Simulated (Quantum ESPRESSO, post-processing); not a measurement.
# KMgI3 (cubic perovskite type): gap and tunnelling decay against the lattice constant, part 2 of 2

Wanted: energy, gap and decay constants of KMgI3 (cubic perovskite type) over a range of lattice constants.

Quantum ESPRESSO 7.5; plane-wave DFT, PBE, GBRV ultrasoft pseudopotentials.

So far. Step 6 (SCF with pw.x, a = 5.755 Å): The run needed 9 iterations to bring the estimated error under 1e-09 Ry.

The structure was built from a prototype and need not be the compound's stable phase.

## (9) Complex band structure, a = 5.928 Å

Input file a3.cbs.in:

```
&inputcond
  outdir = './out'
  prefixl = 'a3.scf'
  band_file = 'a3.cbs'
  ikind = 0
  ewind = 4.0
  epsproj = 1e-05
  nz1 = 7
  energy0 = 5.0
  denergy = -0.2
/
3
  0.00000000 0.00000000 1.00000000
  0.50000000 0.00000000 1.00000000
  0.50000000 0.50000000 1.00000000
31
```

The run is started by

```
$ OMP_NUM_THREADS=1 mpirun -n 4 pwcond.x -in a3.cbs.in > a3.cbs.out
```

The job ended after 8.4 min (4 MPI ranks of Arm Neoverse V2, shared host; peak memory 0.5 GiB).

This step gave:

* peak of the smallest κ at the zone centre: 0.152 Å⁻¹
* energy of the peak at the zone centre: 0.2 eV
* peak of the smallest κ at (1/2, 0): 0.436 Å⁻¹
* peak of the smallest κ at (1/2, 1/2): 0.334 Å⁻¹

K across = (0, 0) in the cell's reciprocal vectors; values within 0.0025 1/Å of each other count once, columns are sorted by size at each energy, a dash where no further value was kept. The Im kz of the slowest decaying states by energy, zero at the highest filled level of the SCF mesh:

```
energy (eV)  decay 1 (Å⁻¹)  decay 2 (Å⁻¹)  decay 3 (Å⁻¹)
      -1.00          0.138          0.496          0.851
      -0.80          0.488          0.714           1.01
      -0.60          0.116          0.251          0.467
      -0.40          0.065          0.148          0.338
      -0.20          0.119          0.251          0.387
       0.00          0.142          0.303          0.418
       0.20          0.152          0.337           0.44
       0.40          0.152          0.363          0.429
       0.60          0.141          0.382          0.418
       0.80          0.119          0.397          0.406
       1.00          0.077          0.393          0.408
       1.20          0.381          0.416          0.478
       1.40          0.367          0.421          0.477
       1.60          0.352          0.424          0.475
       1.80          0.336          0.425          0.471
       2.00          0.318          0.425          0.465
       2.20          0.298          0.422          0.458
       2.40          0.275          0.418          0.449
       2.60          0.249          0.412          0.439
       2.80          0.216          0.405          0.428
       3.00          0.175          0.396          0.415
       3.20          0.114          0.385            0.4
       3.40          0.067          0.372          0.384
       3.60          0.093          0.358          0.366
       3.80          0.106          0.341          0.346
       4.00          0.113          0.321           0.47
       4.20          0.113          0.297           0.43
       4.40          0.108          0.267          0.273
       4.60          0.096          0.231          0.241
       4.80          0.062          0.185          0.203
       5.00           0.06           0.12           0.15
```

## (10) SCF with pw.x, a = 6.101 Å

Input file a4.scf.in:

```
&control
  prefix = 'a4.scf'
  outdir = './out'
  pseudo_dir = './pseudo'
  calculation = 'scf'
  tprnfor = .true.
/
&system
  ibrav = 0
  nat = 5
  ntyp = 3
  ecutwfc = 40
  ecutrho = 200
  occupations = 'fixed'
  nbnd = 24
/
&electrons
  conv_thr = 1e-09
  mixing_beta = 0.6
  electron_maxstep = 120
/
ATOMIC_SPECIES
  K   39.0983  k_pbe_v1.4.uspp.F.UPF
  I   126.9045  i_pbe_v1.uspp.F.UPF
  Mg  24.3050  mg_pbe_v1.4.uspp.F.UPF
CELL_PARAMETERS angstrom
  6.10100000000000 0.00000000000000 0.00000000000000
  0.00000000000000 6.10100000000000 0.00000000000000
  0.00000000000000 0.00000000000000 6.10100000000000
ATOMIC_POSITIONS crystal
  K   0.000000000000 0.000000000000 0.000000000000
  I   0.500000000000 0.500000000000 0.000000000000
  Mg  0.500000000000 0.500000000000 0.500000000000
  I   0.500000000000 0.000000000000 0.500000000000
  I   0.000000000000 0.500000000000 0.500000000000
K_POINTS automatic
  6 6 6 0 0 0
```

The run is started by

```
$ OMP_NUM_THREADS=1 mpirun -n 4 pw.x -nk 4 -in a4.scf.in > a4.scf.out
```

Run time: 23 s. Hardware: 4 MPI ranks; peak memory 0.46 GiB; 92 s of CPU time.

Numbers from this step:

| Property | Result |
| --- | --- |
| free energy | -5165.7015 eV |
| valence top, on the run's zero | 1.538 eV |
| conduction bottom, on the run's zero | 2.493 eV |
| gap by band count | 0.9550 eV |

## (11) Complex band structure, a = 6.101 Å

a4.cbs.in is the input of step 9 with these lines changed:

```diff
@@ -2,4 +2,4 @@
   outdir = './out'
-  prefixl = 'a3.scf'
-  band_file = 'a3.cbs'
+  prefixl = 'a4.scf'
+  band_file = 'a4.cbs'
   ikind = 0
```

The run is started by

```
$ OMP_NUM_THREADS=1 mpirun -n 4 pwcond.x -in a4.cbs.in > a4.cbs.out
```

It took 11 min on 4 MPI ranks; peak memory 0.56 GiB; 43 min of CPU time.

This step gave:

```
peak of the smallest κ at the zone centre : 0.14 Å⁻¹
peak of the smallest κ at (1/2, 0)        : 0.432 Å⁻¹
peak of the smallest κ at (1/2, 1/2)      : 0.347 Å⁻¹
```

K across = (0, 0) in the cell's reciprocal vectors; values within 0.0025 1/Å of each other count once, columns are sorted by size at each energy, a dash where no further value was kept. The Im kz of the slowest decaying states by energy, zero at the highest filled level of the SCF mesh:

```
energy (eV)  decay 1 (Å⁻¹)  decay 2 (Å⁻¹)  decay 3 (Å⁻¹)
      -1.00          0.066          0.323          0.483
      -0.80           0.48          0.851           1.03
      -0.40          0.035          0.089          0.317
      -0.20          0.108          0.246          0.384
       0.00          0.132          0.307          0.423
       0.20           0.14          0.346          0.447
       0.40          0.135          0.375          0.439
       0.80          0.084          0.413          0.419
       1.00          0.408          0.426          0.493
       1.20          0.396          0.435          0.496
       1.60          0.368          0.446          0.494
       1.80          0.352          0.448           0.49
       2.20          0.313          0.446          0.478
       2.40          0.288          0.443           0.47
       2.80          0.225          0.431          0.449
       3.00          0.045          0.181          0.422
       3.20          0.088          0.115          0.412
       3.60          0.122          0.387          0.564
       3.80          0.129           0.37          0.532
       4.20           0.13          0.323          0.332
       4.40          0.123          0.295          0.308
       4.80          0.041          0.091          0.222
       5.00           0.04          0.088           0.17
```

## (12) The series side by side

Energy, gap and decay by lattice constant:

```
a (Å)  energy over the lowest (eV a cell)  gap on the mesh (eV)  slowest κ at mid-gap (1/Å)      at k across  peak of κ at the zone centre (1/Å)
5.410                               0.799                  1.39                       0.185  the zone centre                               0.193
5.583                               0.256                  1.37                       0.171  the zone centre                               0.180
5.755                               0.017                  1.26                       0.157  the zone centre                               0.166
5.928                               0.000                  1.12                       0.143  the zone centre                               0.152
6.101                               0.147                  0.96                       0.129  the zone centre                               0.140
```

## (13) Worked from the printed numbers

Through 10 Å of barrier T ∝ exp(−2κd) is exp(−20 × 0.185) = 0.025 at a = 5.410 Å and exp(−20 × 0.129) = 0.076 at 6.101 Å, interfaces aside.

## (14) What came out

| Quantity | Value |
| --- | --- |
| lattice constant of least energy | 5.855 Å |
| at a = 5.410 Å: gap, slowest decay at mid-gap | 1.39 eV, 0.185 1/Å |
| at a = 5.583 Å: gap, slowest decay at mid-gap | 1.37 eV, 0.171 1/Å |
| at a = 5.755 Å: gap, slowest decay at mid-gap | 1.26 eV, 0.157 1/Å |
| at a = 5.928 Å: gap, slowest decay at mid-gap | 1.12 eV, 0.143 1/Å |
| at a = 6.101 Å: gap, slowest decay at mid-gap | 0.96 eV, 0.129 1/Å |

**Reading.** At a = 5.928 Å, the point nearest the energy minimum, the gap is 1.12 eV and the slowest state decays with κ = 0.143 1/Å at mid-gap (PBE, GBRV ultrasoft). A third-order Birch-Murnaghan fit puts the least energy at a = 5.855 Å. As the lattice grows from 5.41 to 6.10 Å the gap falls (1.39 to 0.96 eV) and the slowest decay at mid-gap falls (0.185 to 0.129 1/Å). Of the three points across the current, the slowest decay belongs to the zone centre throughout. In a two-band model κ at mid-gap is 0.5123 √(m* E_g/4) with m* in electron masses; the values here ask for m* of 0.26 to 0.37, while κ/E_g runs from 0.125 to 0.135 1/(Å eV). κ at mid-gap is interpolated between grid points. Where the gap is indirect this mass is a fitting number, not a band mass. The cubic structure is imposed; its stability was not tested, and many such compounds tilt or take other structures. Only three points across the current were solved, and the gap is that of the SCF mesh. A semilocal gap is too small, and so are decay constants deep inside it. Spin-orbit coupling is left out; depending on the atoms that carry the levels of interest, it can split and shift them by tens to hundreds of meV.

[Logs are printed without paths, hosts, clocks, repeated set-up lines and the standing remarks that a program may print on its own settings, such as how far it seeks lower states.]

[Hosts, paths, dates, database ids (printed as entryN), source tags and the programs' standing remarks are cut or masked in the printed files.]

[Maps of the electrostatic potential energy from the unnamed code leave out the sawtooth potential of an applied field or a dipole correction, so their vacuum need not be flat; planar profiles and work functions include it.]
